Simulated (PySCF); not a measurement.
Gas-phase reaction: 3 BOF ⇌ B₂O₃ + BF₃

Computed with PySCF (xtb for GFN2) and rigid-rotor harmonic-oscillator thermochemistry at 1 bar. The comparison is the NASA 1993 polynomial table, which mixes measured and estimated data. After a fit of one offset per element over all species, the range-separated, M06-2X, PBE0/def2-QZVP and CCSD(T)/def2-TZVPP enthalpies, where run, lie to one side of the table for BOF (+19 kJ/mol): a fault of the table's entry, another state or a shared error of the levels is possible; this was not checked at source. † marks an energy on the PBE0/def2-TZVP geometry and frequencies; other levels use their own. CCSD(T) freezes the core. 6-31G* has spherical d functions here. All species are closed-shell singlets. For this reaction the table lies outside the span of B3LYP, CCSD(T), M06-2X, MP2, PBE0, r2SCAN, ωB97M-V, ωB97X-V in their largest bases here; which side is off was not settled. CCSD(T) isn't extrapolated to the basis-set limit; its ΔH°(298 K) is -234.1 kJ in def2-SVP and -226.3 kJ in def2-TZVPP. The harmonic model lacks anharmonicity and excited electronic states, which grow with temperature; levels with a mode under 35 cm⁻¹ are left out. Soft modes under 120 cm⁻¹ make the harmonic entropy rough for B₂O₃. The table's entry may be an old estimate for BOF, B₂O₃ (not checked at source). Warning, point group unlike the PBE0 one: B₂O₃ (GFN2-xTB).

ΔH° and ΔS° at 298 K: table -166 kJ, -136 J/K; CCSD(T)/def2-SVP† -234 kJ, -134 J/K; GFN2-xTB -171 kJ, -136 J/K; HF/6-31G* -263 kJ, -135 J/K; HF/def2-TZVP† -248 kJ, -134 J/K.

Question: With the heat capacities included, give log10 K at 800, 1200, 1600, 2000, 2500 K for each.

Answer: 
| T (K) | table | CCSD(T)/def2-SVP† | GFN2-xTB | HF/6-31G* | HF/def2-TZVP† |
|---|---|---|---|---|---|
| 800 | 3.6 | 8.3 | 4.1 | 10.1 | 9.2 |
| 1200 | 0.0 | 3.2 | 0.5 | 4.3 | 3.8 |
| 1600 | -1.8 | 0.6 | -1.3 | 1.5 | 1.1 |
| 2000 | -2.8 | -0.9 | -2.4 | -0.2 | -0.5 |
| 2500 | -3.7 | -2.1 | -3.2 | -1.6 | -1.8 |
Ten kJ in ΔG° is worth 0.65 decades in K at 800 K and 0.21 at 2500 K. Holding ΔH° and ΔS° at their 298 K values would give -3.7 (table), -2.1 (CCSD(T)/def2-SVP†), -3.5 (GFN2-xTB) at 2500 K.
